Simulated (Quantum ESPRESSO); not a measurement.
NaPH₆: field gradients at the nuclei

```yaml
crystal:
  lattice:
    - [0.00000, 3.71596, 3.71596]
    - [3.71596, 0.00000, 3.71596]
    - [3.71596, 3.71596, 0.00000]
  atoms:
    - { symbol: Na, position: [0.50000, 0.50000, 0.50000] }
    - { symbol: H, position: [0.79952, 0.20048, 0.79952] }
    - { symbol: H, position: [0.20048, 0.79952, 0.20048] }
    - { symbol: H, position: [0.79952, 0.20048, 0.20048] }
    - { symbol: H, position: [0.20048, 0.79952, 0.79952] }
    - { symbol: H, position: [0.79952, 0.79952, 0.20048] }
    - { symbol: H, position: [0.20048, 0.20048, 0.79952] }
    - { symbol: P, position: [0.00000, 0.00000, 0.00000] }
```
Geometry: a computed entry of the Materials Project; it was not checked against measured cells. It is NaPH6 in Fm-3m; whether this form has been observed was not checked. Stability against distortions was not tested.

Computed: field gradients by PBE PAW (JTH datasets; density from pw.x of a modified build of Quantum ESPRESSO, gradients reconstructed from it by a script), 30 Ha, k-mesh 5×5×5 through Γ.

```tsv
site	site symmetry	Vzz (10²¹ V/m²)	η_Q	∣C_Q∣ (MHz)
Na (atom 1)	m-3m	0	–	0 (²³Na)
H (atoms 2, 3, 4, 5, 6, 7)	4mm	1.39	0.00	0.096 (²H)
P (atom 8)	m-3m	0	–	–
```

Quadrupole moments taken as inputs (sizes, barn, from the tables of PySCF and pymatgen): ²³Na 0.104, ²H 0.00286.

Convention: |Vzz| is the largest principal value, η_Q = (Vxx − Vyy)/Vzz, |C_Q| = |eQVzz/h|. Cores are frozen. Against all-electron runs on small test molecules, this scheme's |Vzz| missed by −3 to +1 % on H.
